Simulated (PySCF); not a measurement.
Gas-phase reaction: 2 H3SiCCH + 4 C4H10 (isobutane) + 3 SiH4 ⇌ 5 Si(CH3)4

Energies from PySCF, thermal terms from the rigid-rotor harmonic-oscillator model, ideal gas at 1 bar. † marks an energy on the PBE0/def2-TZVP geometry and frequencies; other levels use their own. 6-31G* has spherical d functions here. All species are closed-shell singlets. B3LYP is the form with VWN-RPA correlation. The harmonic model lacks anharmonicity and excited electronic states, which grow with temperature; levels with a mode under 35 cm⁻¹ are left out. Internal rotation in C4H10 (isobutane), Si(CH3)4 is treated as a harmonic vibration of one conformer, which makes the entropy rough.

```
level               ΔE electronic, kJ  ΔH°(298 K), kJ  ΔS°(298 K), J/K  ΔG°(1600 K), kJ
------------------  -----------------  --------------  ---------------  ---------------
B3LYP/def2-TZVP†                -1083           -1002             -538             -243
BLYP/def2-TZVP†                 -1022            -940             -538             -182
HF/6-31G*                        -959            -882             -540             -121
PBE/def2-SVP                    -1113           -1031             -531             -284
LDA/def2-TZVP†                  -1310           -1229             -538             -470
ωB97M-V/def2-TZVP†              -1216           -1134             -538             -376
```
ΔH° is lowest at LDA/def2-TZVP† and highest at HF/6-31G*. No reference value is set beside these.
